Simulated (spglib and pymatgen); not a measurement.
Simulated powder pattern, Cu Kα1, λ = 1.54056 Å (kinematic, ideal powder, no thermal factors, no anomalous dispersion; the 14 strongest lines at most, above 1 %, up to 2θ = 90°):

| 2θ (°) | I/Imax (%) |
|---|---|
| 12.92 | 14 |
| 30.79 | 19 |
| 32.43 | 100 |
| 32.69 | 11 |
| 34.97 | 23 |
| 36.67 | 64 |
| 42.04 | 26 |
| 52.67 | 9.0 |
| 52.84 | 9.6 |
| 53.51 | 11 |
| 57.16 | 9.2 |
| 66.63 | 21 |
| 68.35 | 17 |
| 82.26 | 9.2 |

To which candidate does the pattern belong?
A. HoSnPt, P-62m (No. 189), a = b = 7.4502 Å, c = 3.9995 Å, α = β = 90.00°, γ = 120.00°
B. Ho(SiPt)2, P4/nmm, origin choice 1 (No. 129), a = b = 4.1415 Å, c = 9.9130 Å, α = β = γ = 90.00°
C. Ho5BiPt2, I4/mcm (No. 140), a = b = 7.7425 Å, c = 13.6876 Å, α = β = γ = 90.00°
D. BiPt2Pb, P-6m2 (No. 187), a = b = 4.3626 Å, c = 5.5242 Å, α = β = 90.00°, γ = 120.00°

C, Ho5BiPt2, I4/mcm (No. 140), a = b = 7.7425 Å, c = 13.6876 Å, α = β = γ = 90.00°

Other candidates: BiPt2Pb, DFT-relaxed, Materials Project mp-1227397; Ho(SiPt)2, DFT-relaxed, Materials Project mp-16377; HoSnPt, DFT-relaxed, Materials Project mp-30733.

Structure: Materials Project mp-1212213, relaxed with DFT. Analysis: spglib and pymatgen, 0.01 Å.
